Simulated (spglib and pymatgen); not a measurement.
## Lu₃Ge₄ structure problem

Here is the system:

```
CELL_PARAMETERS angstrom
      1.98090    -5.20390     0.00000
      1.98090     5.20390     0.00000
      0.00000     0.00000    13.99179
ATOMIC_POSITIONS crystal
  Lu 0.66739 0.33261 0.90315
  Lu 0.33261 0.66739 0.09685
  Lu 0.33261 0.66739 0.40315
  Lu 0.66739 0.33261 0.59685
  Lu 0.94906 0.05094 0.75000
  Lu 0.05094 0.94906 0.25000
  Ge 0.62254 0.37746 0.10868
  Ge 0.37746 0.62254 0.89132
  Ge 0.37746 0.62254 0.60868
  Ge 0.62254 0.37746 0.39132
  Ge 0.21893 0.78107 0.75000
  Ge 0.78107 0.21893 0.25000
  Ge 0.00000 0.00000 0.00000
  Ge 0.00000 0.00000 0.50000
```

What is the symmetry of this crystal? Give space group, standard cell and sites.

Orthorhombic, point group mmm, Pearson symbol oS28; the primitive cell holds 14 atoms. Sites, in one of the equivalent choices of origin:

Space group Cmcm (No. 63); a = 3.962 Å, b = 10.408 Å, c = 13.992 Å, α = β = γ = 90.00°

```
atom  site  symmetry       x       y       z
----  ----  --------  ------  ------  ------
Lu      8f       m..  0.0000  0.3326  0.0968
Lu      4c       m2m  0.0000  0.0509  0.2500
Ge      8f       m..  0.0000  0.6225  0.1087
Ge      4c       m2m  0.0000  0.2189  0.7500
Ge      4a     2/m..  0.0000  0.0000  0.0000
```

The structure is the DFT-relaxed one (GGA, GGA+U or r2SCAN) of Materials Project entry mp-1104514. (spglib and pymatgen; tolerance 0.01 Å.)
